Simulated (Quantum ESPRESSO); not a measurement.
**A self-consistent single point of Rh (Fm-3m, 1 atom in the cell) with Quantum ESPRESSO**

Level of theory: PBE, PSlibrary PAW (PBE, semicore) pseudopotentials (plane waves; Quantum ESPRESSO).

Input as run:

```fortran
&CONTROL
  calculation = 'scf'
  prefix = 'Rh'
  outdir = './tmp'
  pseudo_dir = './'
  tprnfor = .true.
  tstress = .true.
/
&SYSTEM
  ibrav = 0
  nat = 1
  ntyp = 1
  ecutwfc = 60
  ecutrho = 420
  occupations = 'smearing'
  smearing = 'fermi-dirac'
  degauss = 0.0073499
/
&ELECTRONS
  conv_thr = 1.0d-10
  mixing_beta = 0.7
/
ATOMIC_SPECIES
Rh   102.9055  Rh.pbe-spn-kjpaw_psl.1.0.0.UPF
ATOMIC_POSITIONS {angstrom}
Rh    0.0000000000    0.0000000000    0.0000000000
K_POINTS {automatic}
15 15 15  0 0 0
CELL_PARAMETERS {bohr}
   0.0000000000     3.6084320350     3.6084320350
   3.6084320350     0.0000000000     3.6084320350
   3.6084320350     3.6084320350     0.0000000000
```

Output (repeated stretches shortened):

```
     file Rh.pbe-spn-kjpaw_psl.1.0.0.UPF: wavefunction(s)  4S 5S 4D renormalized
     Message from routine setup:
     using ibrav=0 with symmetry is DISCOURAGED, use correct ibrav instead
     G-vector sticks info
     --------------------
     sticks:   dense  smooth     PW     G-vecs:    dense   smooth      PW
     Sum         745     433    151                13635     5961    1139

     bravais-lattice index     =            0
     lattice parameter (alat)  =       5.1031  a.u.
     unit-cell volume          =      93.9692 (a.u.)^3
     number of atoms/cell      =            1
     number of atomic types    =            1
     number of electrons       =        17.00
     number of Kohn-Sham states=           13
     kinetic-energy cutoff     =      60.0000  Ry
     charge density cutoff     =     420.0000  Ry
     scf convergence threshold =      1.0E-10
     mixing beta               =       0.7000
     number of iterations used =            8  plain     mixing
     Exchange-correlation= SLA  PW   PBX  PBC
                           (   1   4   3   4   0   0   0)

     crystal axes: (cart. coord. in units of alat)
               a(1) = (   0.000000   0.707107   0.707107 )
               a(2) = (   0.707107   0.000000   0.707107 )
               a(3) = (   0.707107   0.707107   0.000000 )

     reciprocal axes: (cart. coord. in units 2 pi/alat)
               b(1) = ( -0.707107  0.707107  0.707107 )
               b(2) = (  0.707107 -0.707107  0.707107 )
               b(3) = (  0.707107  0.707107 -0.707107 )

     ./Rh.pbe-spn-kjpaw_psl.1.0.0.UPF
     Pseudo is Projector augmented-wave + core cor, Zval = 17.0
     Shape of augmentation charge: PSQ
     Using radial grid of 1233 points,  6 beta functions with:
     Q(r) pseudized with 0 coefficients

     atomic species   valence    mass     pseudopotential
     Rh               17.00   102.90550     Rh( 1.00)

     48 Sym. Ops., with inversion, found

   Cartesian axes

     site n.     atom                  positions (alat units)
         1        Rh     tau(   1) = (   0.0000000   0.0000000   0.0000000  )

     number of k points=   120  Fermi-Dirac smearing, width (Ry)=  0.0073

     Number of k-points >= 100: set verbosity='high' to print them.

     Dense  grid:    13635 G-vectors     FFT dimensions: (  36,  36,  36)

     Smooth grid:     5961 G-vectors     FFT dimensions: (  25,  25,  25)

     Initial potential from superposition of free atoms

     starting charge      16.9995, renormalised to      17.0000

     Self-consistent Calculation

     iteration #  1     ecut=    60.00 Ry     beta= 0.70
     Davidson diagonalization with overlap
     ethr =  1.00E-02,  avg # of iterations =  4.1

     Threshold (ethr) on eigenvalues was too large:
     Diagonalizing with lowered threshold

     Davidson diagonalization with overlap
     ethr =  2.14E-05,  avg # of iterations =  3.6

     total energy              =    -470.17031849 Ry
     estimated scf accuracy    <       0.00387607 Ry

     iteration #  2     ecut=    60.00 Ry     beta= 0.70
     Davidson diagonalization with overlap
     ethr =  2.28E-05,  avg # of iterations =  2.0

     total energy              =    -470.17096463 Ry
     estimated scf accuracy    <       0.00169129 Ry

     iteration #  3     ecut=    60.00 Ry     beta= 0.70
     Davidson diagonalization with overlap
     ethr =  9.95E-06,  avg # of iterations =  2.0

     total energy              =    -470.17141305 Ry
     estimated scf accuracy    <       0.00007615 Ry

   [... 2 blocks of this kind left out ...]

     iteration #  6     ecut=    60.00 Ry     beta= 0.70
     Davidson diagonalization with overlap
     ethr =  8.37E-11,  avg # of iterations =  2.5

     total energy              =    -470.17142170 Ry
     estimated scf accuracy    <          4.1E-10 Ry

     iteration #  7     ecut=    60.00 Ry     beta= 0.70
     Davidson diagonalization with overlap
     ethr =  2.42E-12,  avg # of iterations =  2.3

     End of self-consistent calculation

     Number of k-points >= 100: set verbosity='high' to print the bands.

     the Fermi energy is    22.3499 ev

!    total energy              =    -470.17142170 Ry
     estimated scf accuracy    <          4.5E-11 Ry
     smearing contrib. (-TS)   =      -0.00330129 Ry
     internal energy E=F+TS    =    -470.16812040 Ry

     The total energy is F=E-TS. E is the sum of the following terms:
     one-electron contribution =     -48.31717696 Ry
     hartree contribution      =      37.78686333 Ry
     xc contribution           =     -29.66219735 Ry
     ewald contribution        =    -183.60123269 Ry
     one-center paw contrib.   =    -246.37437673 Ry

     convergence has been achieved in   7 iterations

     Forces acting on atoms (cartesian axes, Ry/au):

     atom    1 type  1   force =     0.00000000    0.00000000    0.00000000

     Total force =     0.000000     Total SCF correction =     0.000000

          total   stress  (Ry/bohr**3)                   (kbar)     P=       16.74
   0.00011382   0.00000000   0.00000000           16.74        0.00        0.00
   0.00000000   0.00011382   0.00000000            0.00       16.74        0.00
   0.00000000   0.00000000   0.00011382            0.00        0.00       16.74

   JOB DONE.
```

The run converged in 7 iterations.

The starting cell has typed, rounded lattice constants, without a prior relaxation at this level. Its lattice was rescaled by up to half a per cent. Spin polarisation is off.
